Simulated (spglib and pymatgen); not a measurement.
**Bi2Pt: a form to analyse**

An unreduced description of a crystal follows.

```xyz
12
Lattice="6.7699 6.7699 -6.7699 0.0000 6.7699 6.7699 0.0000 -6.7699 0.0000" Properties=species:S:1:pos:R:3 pbc="T T T"
Bi     3.0325     2.7178    -1.3728
Bi     3.0325     7.8524     2.0121
Bi     1.3972    -0.6671    -1.3728
Bi     1.3972     4.4675     2.0121
Bi     6.4175     9.4877    -3.0081
Bi     4.7821     4.4675     0.3768
Bi     4.7821     6.1028    -3.0081
Bi     6.4175     1.0825    -6.3931
Pt     3.9073     3.5927    -3.8829
Pt     0.5224    -3.1772    -0.4980
Pt     0.5224     0.2077     2.8870
Pt     3.9073     6.9776    -0.4980
```

Find the space group, the conventional cell and the occupied Wyckoff positions.

Cubic, point group m-3, Pearson symbol cP12; the primitive cell holds 12 atoms. Sites, in one of the equivalent choices of origin:

Space group Pa-3 (No. 205); a = b = c = 6.7699 Å, α = β = γ = 90.00°

```csv
atom,site,symmetry,x,y,z
Bi,8c,.3.,0.3708,0.3708,0.3708
Pt,4a,.-3.,0.0000,0.0000,0.0000
```

Structure: Materials Project mp-22864, relaxed with DFT. Worked out with spglib and pymatgen to 0.01 Å.
